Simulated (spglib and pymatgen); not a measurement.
# AlH6N2F3 structure problem

```yaml
crystal:
  lattice:
    - [5.12364, -1.89003, 0.00000]
    - [5.12364, 1.89003, 0.00000]
    - [-4.99321, 0.00000, 5.37151]
  atoms:
    - { symbol: Al, position: [0.00000, 0.00000, 0.00000] }
    - { symbol: H, position: [0.32288, 0.32288, 0.44480] }
    - { symbol: H, position: [0.67712, 0.67712, 0.55520] }
    - { symbol: H, position: [0.11069, 0.53757, 0.25114] }
    - { symbol: H, position: [0.88931, 0.46243, 0.74886] }
    - { symbol: H, position: [0.46243, 0.88931, 0.74886] }
    - { symbol: H, position: [0.53757, 0.11069, 0.25114] }
    - { symbol: N, position: [0.26961, 0.26961, 0.26593] }
    - { symbol: N, position: [0.73039, 0.73039, 0.73407] }
    - { symbol: F, position: [0.98870, 0.98870, 0.23388] }
    - { symbol: F, position: [0.01130, 0.01130, 0.76612] }
    - { symbol: F, position: [0.50000, 0.50000, 0.00000] }
```

Task: Give the reciprocal lattice vectors (with 2π) and the volume of the Brillouin zone.

Result: rows in 1/Å:
```
 0.6132  -1.6622   0.5700
 0.6132   1.6622   0.5700
 0.0000   0.0000   1.1697
```

Zone volume 2.384 Å⁻³.

Task: How many irreducible k-points remain of a Γ-centred 10×10×6 mesh, with time reversal?

Result: 172 of 600.

Coordinates from mp-1228986 of the Materials Project (computed, not measured). (spglib and pymatgen; tolerance 0.01 Å.)
